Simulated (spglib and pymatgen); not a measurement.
# Dy₂Ni₂Sn in P4/mbm

Space group P4/mbm (No. 127); a = 7.3317 Å, b = 7.3317 Å, c = 3.6251 Å, α = 90.00°, β = 90.00°, γ = 90.00°

```
atom  site  symmetry       x       y       z
----  ----  --------  ------  ------  ------
Dy      4h      m.2m  0.1759  0.3241  0.5000
Ni      4g      m.2m  0.3813  0.1187  0.0000
Sn      2a     4/m..  0.0000  0.0000  0.0000
```

Question: How many optical modes are there at Γ, of which symmetry, and which show in IR and Raman spectra?

Answer: Point group 4/mmm, 10 atoms in the primitive cell, 30 modes. Γ = 2A1g + 2A2g + 2B1g + 2B2g + 2Eg + A1u + 3A2u + 2B1u + 6Eu. Acoustic: A2u + Eu. IR active: 2A2u + 5Eu. Raman active: 2A1g + 2B1g + 2B2g + 2Eg. Silent: 2A2g + A1u + 2B1u. (Labels as in phonopy's character tables, standard setting.)

Coordinates from mp-1079840 of the Materials Project (computed, not measured). Worked out with spglib and pymatgen to 0.01 Å.
